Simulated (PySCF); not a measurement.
C5H7N, SMILES CC/C=C\C#N.

Coordinates come from a B3LYP-D3(BJ)/def2-SVP optimisation. The values are those of a single conformer.

Two levels are set side by side: PBE/def2-TZVP (PySCF) and PBE0/def2-TZVP (PySCF). Same geometry, gas phase. Differences are taken from unrounded values.

```
quantity                       PBE
---------------------------  -----
orbital gap (eV)              4.45
highest occupied level (eV)  -6.82
lowest empty level (eV)      -2.37
dipole moment (D)             4.20
mean polarisability (bohr³)   67.3
```

Question: These are the PBE values. What does PBE0 give? (Estimate from the structure and the level; the computed values follow.)

Answer: 
```
quantity                      PBE0  PBE minus PBE0
---------------------------  -----  --------------
orbital gap (eV)              6.50           -2.05
highest occupied level (eV)  -7.92            1.10
lowest empty level (eV)      -1.42           -0.95
dipole moment (D)             4.33           -0.12
mean polarisability (bohr³)   65.5             1.8
```

Without exact exchange PBE keeps part of each electron's self-repulsion, which lifts occupied levels and narrows the gap. Differences between two approximate levels are no errors against the true value.

Rough cost on one machine, each run with all the roots and properties that it gave: PBE0 against PBE within a factor of 2.
